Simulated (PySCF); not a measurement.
Gas-phase reaction: 2 CH3GeH3 ⇌ 2 GeH3 + C2H6

Energies from PySCF, thermal terms from the rigid-rotor harmonic-oscillator model, ideal gas at 1 bar. † marks an energy on the PBE0/def2-TZVP geometry and frequencies; other levels use their own. Open shells (unrestricted): GeH3 (multiplicity 2); the rest are closed-shell singlets. B3LYP is the form with VWN-RPA correlation. Ge: all electrons, no relativistic terms. GeH3: computed as isolated molecules; such fragments, hydroxides, amides, oligomers or adducts are transient or little studied in the gas.

PBE0/def2-SVP† gives ΔH°(298 K) = 267 kJ.

Task: What do B3LYP/def2-TZVP†, PBE/def2-SVP, PBE0/def2-QZVP† give?

Result: B3LYP/def2-TZVP†: 259 kJ; PBE/def2-SVP: 264 kJ; PBE0/def2-QZVP†: 268 kJ. For scale, ΔH°(298 K) is 267 kJ at this level, 281 kJ at ωB97M-V/def2-TZVP†, and runs from 184 to 315 kJ over the 20 levels computed.
